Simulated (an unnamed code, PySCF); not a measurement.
Process, species as SMILES: C1=CCC1 [cyclobutene] + 4 C (CH4) -> C=C (C2H4) + 3 CC (C2H6) [ethane]
Geometries: B3LYP-D3(BJ)/def2-TZVP minima from the unnamed code, one conformer each, not searched for the lowest.

Wanted: bond separation energy (0 K, with B3LYP-D3(BJ) harmonic zero-point energies from PySCF), in kJ/mol. Valence correlation only, unless marked. No spin-orbit coupling. Non-relativistic. CBS(X,Y): correlation extrapolated as X^-3; Hartree-Fock from the larger set. [CCSD(T)-MP2]/basis is that difference in the basis named.

RI-MP2/CBS(cc-pVTZ,cc-pVQZ)+[CCSD(T)-MP2]/cc-pVTZ (unnamed code) gives -57.2 kJ/mol.

Another calculation gave -58.3 kJ/mol. Which level was it?
A. revPBE/def2-TZVPD (unnamed code)
B. PBE-QIDH/def2-TZVPD (unnamed code)
C. HF/def2-TZVPD (PySCF)

B, PBE-QIDH/def2-TZVPD (unnamed code). The others give -71.7 (HF), -41.5 (revPBE) kJ/mol.
